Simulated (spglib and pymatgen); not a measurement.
```yaml
crystal:
  lattice:
    - [4.37688, 0.00000, 0.00000]
    - [0.00000, 5.25769, 5.28192]
    - [0.00000, -5.25769, 5.28192]
  atoms:
    - { symbol: K, position: [0.50000, 0.50530, 0.99450] }
    - { symbol: K, position: [0.50000, 0.99450, 0.50530] }
    - { symbol: Pd, position: [0.00000, 0.99763, 0.99763] }
    - { symbol: Br, position: [0.00000, 0.23033, 0.23033] }
    - { symbol: Br, position: [0.00000, 0.23286, 0.76388] }
    - { symbol: Br, position: [0.00000, 0.76388, 0.23286] }
    - { symbol: Cl, position: [0.00000, 0.77549, 0.77549] }
```

Q: Compute the reciprocal basis b1, b2, b3 (a_i·b_j = 2π δ_ij).

A: rows in 1/Å:
```
 1.4355   0.0000   0.0000
 0.0000   0.5975   0.5948
 0.0000  -0.5975   0.5948
```

Zone volume 1.020 Å⁻³.

Q: How many irreducible k-points remain of a Γ-centred 8×5×5 mesh, with time reversal?

A: 45 of 200.

The structure is the DFT-relaxed one (GGA, GGA+U or r2SCAN) of Materials Project entry mp-1223861. Analysis: spglib and pymatgen, 0.01 Å.
